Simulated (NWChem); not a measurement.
# CHF$_{2}$NOSi; SMILES O=C=N[SiH](F)F

```xyz
7

Si     0.3724     0.9184     0.0000
F     -0.3535     1.5344    -1.2916
F     -0.3535     1.5344     1.2916
N      0.1548    -0.7600     0.0000
C     -0.0275    -1.9464     0.0000
O     -0.1952    -3.0967     0.0000
H      1.7921     1.2941     0.0000
```
Atoms are numbered in this order, from 1.

Program: NWChem. Structure relaxed at the PBE0/def2-SVP level. Level B3LYP/def2-SVP: energy and gradient on several grids; changes count from the extra-fine grid, which is no exact limit either.

```
grid     size of the energy change (μHa)  largest change of a gradient component (μHa/bohr)
-------  -------------------------------  -------------------------------------------------
xcoarse                             8000                                               4000
coarse                                70                                                100
medium                              < 10                                                 40
fine                                < 10                                               < 30
xfine                               < 10                                               < 30
```
